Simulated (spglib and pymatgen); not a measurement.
A powder of Ti$_{3}$VSn$_{2}$(PO$_{4}$)$_{6}$ is trigonal.

Simulated powder pattern, Cu Kα, λ = 1.54184 Å (kinematic, ideal powder, no thermal factors, no anomalous dispersion; the 18 strongest lines at most, above 1 %, up to 2θ = 90°):

| 2θ (°) | I/Imax (%) |
|---|---|
| 14.13 | 16 |
| 20.61 | 100 |
| 23.66 | 80 |
| 25.08 | 29 |
| 29.62 | 9.6 |
| 31.17 | 99 |
| 31.96 | 10 |
| 32.68 | 26 |
| 36.10 | 35 |
| 40.96 | 10 |
| 43.31 | 15 |
| 44.94 | 19 |
| 48.42 | 33 |
| 52.17 | 8.0 |
| 54.56 | 10 |
| 56.49 | 24 |
| 61.86 | 20 |
| 84.97 | 8.7 |

Index the lines and give the lattice centring and cell parameters.

Centring R, a = b = 8.619 Å, c = 23.077 Å, α = β = 90.00°, γ = 120.00°. Lines: 14.13° (0 1 -1 2), 20.61° (1 1 -2 0), 23.66° (1 1 -2 3)+(2 -1 -1 3), 25.08° (2 0 -2 2), 29.62° (1 0 -1 7), 31.17° (1 1 -2 6)+(2 -1 -1 6), 31.96° (2 1 -3 1)+(3 -1 -2 1), 32.68° (3 -2 -1 2)+(1 2 -3 2), 36.10° (3 0 -3 0), 40.96° (2 -1 -1 9)+(1 1 -2 9), 43.31° (0 3 -3 6)+(3 0 -3 6), 44.94° (1 2 -3 8)+(3 -2 -1 8), 48.42° (2 2 -4 6)+(4 -2 -2 6), 52.17° (4 -3 -1 7)+(1 3 -4 7), 54.56° (3 1 -4 8)+(4 -1 -3 8), 56.49° (1 4 -5 0)+(4 1 -5 0), 61.86° (4 1 -5 6)+(1 4 -5 6), 84.97° (5 2 -7 6)+(7 -2 -5 6). The structure behind the pattern has space group R3, hexagonal axes (No. 146); the lines alone need not fix it.

Coordinates from mp-766224 of the Materials Project (computed, not measured). By spglib and pymatgen, symprec 0.01 Å.
